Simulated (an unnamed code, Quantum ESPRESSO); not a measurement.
# Code comparison for TiNbB₂ (P1, 4 atoms in the cell)

Self-consistent single point, at a second geometry (lattice scaled by 0.98). First geometry:

```yaml
crystal:
  lattice:
    - [3.10046, 0.00000, 0.00000]
    - [0.00000, 1.64838, 4.33209]
    - [0.00000, -1.64838, 4.33209]
  atoms:
    - { symbol: Ti, position: [0.98345, 0.11614, 0.18380] }
    - { symbol: Nb, position: [0.51657, 0.82774, 0.86044] }
    - { symbol: B, position: [0.48673, 0.56809, 0.54915] }
    - { symbol: B, position: [0.01325, 0.48802, 0.40660] }
```

Shared settings, as the unnamed code writes them: kpoints.mp_grid.grid = 7 7 7; scf.occupations.method = gaussian; scf.occupations.width = 0.272 eV. Potentials and cutoffs stand in the table.

```json
[
 {"code": "unnamed code", "model": "LDA (PW92), PAW files made with PBE", "ΔF from the first geometry (meV/atom)": "-4.7", "pressure (GPa)": "6.70", "largest force (eV/Å)": "2.280", "cutoff": "default"},
 {"code": "Quantum ESPRESSO", "model": "LDA (PZ), GBRV 1.5 ultrasoft (LDA) pseudopotentials", "ΔF from the first geometry (meV/atom)": "-3.2", "pressure (GPa)": "7.02", "largest force (eV/Å)": "2.297", "cutoff": "50 Ry"}
]
```

Size of the force on each atom (eV/Å): Sizes of forces hide their directions.

```
code                Ti1    Nb2     B3     B4
----------------  -----  -----  -----  -----
unnamed           2.163  2.189  1.235  2.280
Quantum ESPRESSO  2.167  2.190  1.243  2.297
```

On the unnamed code's run: spin polarisation is off.

The spread over the programs that give each value: ΔF from the first geometry within 1.5 meV/atom; pressure within 0.32 GPa; largest force within 0.017 eV/Å.

The unnamed code's pressure is given at a fixed set of plane waves, as the other plane-wave codes print theirs; with its correction for the finite basis it is 6.79 GPa. The same LDA comes in different parametrisations, which differ slightly.

The starting cell comes from a database of computed structures (which also holds hypothetical and non-ambient phases and stackings), without a prior relaxation at this level. Its atoms were displaced at random from the sites of space group no. 38. For this run, on top of that: lattice scaled by 0.98.

Keys are those of the unnamed code.
